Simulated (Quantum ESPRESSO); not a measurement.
# Quadrupole interaction in TiTl₂F₆

```yaml
crystal:
  lattice:
    - [5.91908, 0.00000, 0.00000]
    - [-2.95954, 5.12607, 0.00000]
    - [0.00000, 0.00000, 4.76419]
  atoms:
    - { symbol: Ti, position: [0.00000, 0.00000, 0.00000] }
    - { symbol: Tl, position: [0.66667, 0.33333, 0.31259] }
    - { symbol: Tl, position: [0.33333, 0.66667, 0.68741] }
    - { symbol: F, position: [0.84779, 0.15221, 0.77892] }
    - { symbol: F, position: [0.15221, 0.84779, 0.22108] }
    - { symbol: F, position: [0.84779, 0.69558, 0.77892] }
    - { symbol: F, position: [0.15221, 0.30442, 0.22108] }
    - { symbol: F, position: [0.30442, 0.15221, 0.77892] }
    - { symbol: F, position: [0.69558, 0.84779, 0.22108] }
```
The cell comes from the Materials Project (a computed structure). It is TiTl2F6 in P-3m1; whether this form has been observed was not checked. Stability against distortions was not tested. Forces on the atoms reach 0.12 eV/Å at this level. The run has no spin polarisation.

Convention: |Vzz| is the largest principal value, η_Q = (Vxx − Vyy)/Vzz, |C_Q| = |eQVzz/h|. Cores are frozen. Against all-electron runs on small test molecules, this scheme's |Vzz| missed by −6 to +4 % (−29 % in KF) on F. Ti, Tl had no test against all-electron runs. Spin–orbit coupling is left out, a limit on Tl.

Quadrupole moments taken as inputs (sizes, barn, from the tables of PySCF and pymatgen): ⁴⁷Ti 0.302.

Q: What do the calculations give at each independent site (field gradients by the PAW reconstruction of the field gradient on a scalar-relativistic PBE ground state (a modified build of Quantum ESPRESSO, JTH datasets), 22.5 Ha, k-mesh 5×5×5 through Γ)?

A: 
```
site                        site symmetry  Vzz (a.u.)   η_Q  ∣C_Q∣ (MHz)
--------------------------  -------------  ----------  ----  -----------
Ti (atom 1)                           -3m       0.129  0.00  9.14 (⁴⁷Ti)
Tl (atoms 2, 3)                        3m       0.114  0.00            –
F (atoms 4, 5, 6, 7, 8, 9)              m       0.451  0.38            –
```
